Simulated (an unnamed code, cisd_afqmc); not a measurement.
Species: HBOF, charge 0, doublet. HBOF (SMILES O[B]F, doublet).
B3LYP-D3(BJ)/def2-TZVP minimum from the unnamed code:
```xyz
4

B      0.4850    -0.0624    -0.0523
F     -0.0178    -0.5743     1.0514
O     -0.3034     0.5716    -0.9366
H      0.1620     0.9082    -1.7086
```
Charge 0, spin multiplicity 2.

Total energies in cc-pVDZ, 17 correlated electrons, 3 frozen orbitals. UHF or UKS for unpaired electrons; spin-orbit terms are left out. Cores are frozen in correlated methods. No relativity. AFQMC/CISD: phaseless, guided by CISD from CCSD amplitudes; bars are statistical, one sigma. Outlying blocks are dropped, and bars are widened where a walk drifts. Over all cases where full CI ran beside it in this data, AFQMC minus full CI had a median of +0.1 mEh and passed +0.4 mEh in a tenth of the cases.

| method | program | energy (Eh) | minus CCSDT(Q) (mEh) |
|---|---|---|---|
| HF | unnamed code | -199.62633 | 456.67 |
| MP2 | unnamed code | -200.06116 | 21.84 |
| CCSD | unnamed code | -200.07190 | 11.10 |
| CCSD(T) | unnamed code | -200.08135 | 1.65 |
| CCSDT(Q) | unnamed code | -200.08300 | 0.00 |
| AFQMC/CISD | cisd_afqmc | -200.0829 ± 0.0004 | 0.1 ± 0.4 |

Rough core times of the unnamed code's runs on a shared machine: CCSD(T) under 20 s, CCSDT(Q) 3 min.
